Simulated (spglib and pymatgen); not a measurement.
Space group I4/mmm (No. 139); a = b = 5.0683 Å, c = 7.4497 Å, α = β = γ = 90.00°

```json
[
 {"atom": "Rb", "site": "2a", "symmetry": "4/mmm", "x": "0.0000", "y": "0.0000", "z": "0.0000"}
]
```

Question: Do the factor-group analysis of the Γ-point phonons.

Answer: Point group 4/mmm, 1 atom in the primitive cell, 3 modes. Γ = A2u + Eu. Acoustic: A2u + Eu. IR active: none. Raman active: none. Silent: none. (Labels as in phonopy's character tables, standard setting.)

Structure: Materials Project mp-975519, relaxed with DFT. (spglib and pymatgen; tolerance 0.01 Å.)
